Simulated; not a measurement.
The cell below is in an arbitrary setting: basis, origin, orientation and order of atoms are not standard.

```cif
data_MnSi2
_chemical_formula_sum 'Mn1 Si2'
_space_group_name_H-M_alt 'P 1'
_space_group_IT_number 1
_cell_length_a 6.76670
_cell_length_b 6.76669
_cell_length_c 3.90676
_cell_angle_alpha 30.000
_cell_angle_beta 54.736
_cell_angle_gamma 33.557
loop_
_space_group_symop_operation_xyz
  'x, y, z'
loop_
_atom_site_label
_atom_site_type_symbol
_atom_site_fract_x
_atom_site_fract_y
_atom_site_fract_z
_atom_site_occupancy
Mn1 Mn 0.05590 0.87225 0.49988 1
Si1 Si 0.30590 0.87225 0.74988 1
Si2 Si 0.80590 0.87225 0.24988 1
```

Determine the space group and list the independent atoms.

Cubic, point group m-3m, Pearson symbol cF12; the primitive cell holds 3 atoms. Sites, in one of the equivalent choices of origin:

Space group Fm-3m (No. 225); a = 5.525 Å, b = 5.525 Å, c = 5.525 Å, α = 90.00°, β = 90.00°, γ = 90.00°

```
atom  site  symmetry       x       y       z
----  ----  --------  ------  ------  ------
Mn      4a      m-3m  0.0000  0.0000  0.0000
Si      8c      -43m  0.2500  0.2500  0.2500
```

Relaxed structure: r2SCAN, magnetic, in a state not proven the lowest, no dispersion term. These elements were put into this structure type; it need not be a real phase. By spglib and pymatgen, symprec 0.01 Å.
